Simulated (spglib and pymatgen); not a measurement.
## SrLiAlSb2 in P3m1

```cif
data_AlLiSb2Sr
_chemical_formula_sum 'Li1 Sr1 Al1 Sb2'
_space_group_name_H-M_alt 'P3m1'
_space_group_IT_number 156
_space_group_name_Hall 'P 3 -2"'
_cell_length_a 4.60021
_cell_length_b 4.60021
_cell_length_c 7.83128
_cell_angle_alpha 90.000
_cell_angle_beta 90.000
_cell_angle_gamma 120.000
loop_
_atom_site_label
_atom_site_type_symbol
_atom_site_symmetry_multiplicity
_atom_site_Wyckoff_symbol
_atom_site_fract_x
_atom_site_fract_y
_atom_site_fract_z
_atom_site_occupancy
Li1 Li 1 a 0.00000 0.00000 0.36666 1
Sr1 Sr 1 c 0.66667 0.33333 0.02623 1
Al1 Al 1 b 0.33333 0.66667 0.60332 1
Sb1 Sb 1 b 0.33333 0.66667 0.26691 1
Sb2 Sb 1 a 0.00000 0.00000 0.73688 1
```

Question: Decompose the zone-centre vibrations into irreducible representations and say which are IR or Raman active.

Answer: Point group 3m, 5 atoms in the primitive cell, 15 modes. Γ = 5A1 + 5E. Acoustic: A1 + E. IR active: 4A1 + 4E. Raman active: 4A1 + 4E. Silent: none. (Labels as in phonopy's character tables, standard setting.)

Coordinates from mp-1218153 of the Materials Project (computed, not measured). Worked out with spglib and pymatgen to 0.01 Å.
